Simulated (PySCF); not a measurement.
Gas-phase reaction: 3 GeCl2 + GeH4 + 6 Cl = 4 GeHCl3

Computed with PySCF and rigid-rotor harmonic-oscillator thermochemistry at 1 bar. † marks an energy on the PBE0/def2-TZVP geometry and frequencies; other levels use their own. 6-31G* has spherical d functions here. Open shells (unrestricted): Cl (multiplicity 2); the rest are closed-shell singlets. Spin-orbit splitting is ignored; it lowers the true energy and changes the entropy of Cl. B3LYP is the form with VWN-RPA correlation. Ge: all electrons, no relativistic terms.

B3LYP/def2-TZVP† gives ΔH°(298 K) = -1607 kJ.

**Question.** What do PBE/def2-TZVP†, HF/6-31G*, r2SCAN/def2-TZVP† give?

**Answer.** PBE/def2-TZVP†: -1751 kJ; HF/6-31G*: -1242 kJ; r2SCAN/def2-TZVP†: -1818 kJ. For scale, ΔH°(298 K) is -1607 kJ at this level, -1791 kJ at ωB97M-V/def2-TZVP†, and runs from -2083 to -1242 kJ over the 20 levels computed.
